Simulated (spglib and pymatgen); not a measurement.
NbCo$_{3}$: a form to analyse

The cell below is in an arbitrary setting: basis, origin, orientation and order of atoms are not standard.

```xyz
8
Lattice="7.7124 -4.4527 -4.1179 0.0000 0.0000 -4.1179 -2.5708 4.4527 0.0000" Properties=species:S:1:pos:R:3 pbc="T T T"
Co     2.0514     0.9355    -3.8323
Co    -0.3695     0.9355    -3.8323
Co     4.6223    -2.1195    -5.8913
Co     0.8410     0.2367    -1.7734
Co    -0.3695     2.3332    -1.7734
Co     3.4118    -1.4206    -3.8323
Nb     3.4118     0.1501    -5.8913
Nb    -1.7298     3.1186    -3.8324
```

Problem. What is the symmetry of this crystal? Give space group, standard cell and sites.

Solution. Hexagonal, point group 6/mmm, Pearson symbol hP8; the primitive cell holds 8 atoms. Sites, in one of the equivalent choices of origin:

Space group P6₃/mmc (No. 194); a = b = 5.142 Å, c = 4.118 Å, α = β = 90.00°, γ = 120.00°

```csv
atom,site,symmetry,x,y,z
Nb,2d,-6m2,0.6667,0.3333,0.2500
Co,6h,mm2,0.1570,0.3139,0.2500
```

The structure is the DFT-relaxed one (GGA, GGA+U or r2SCAN) of Materials Project entry mp-977426. By spglib and pymatgen, symprec 0.01 Å.
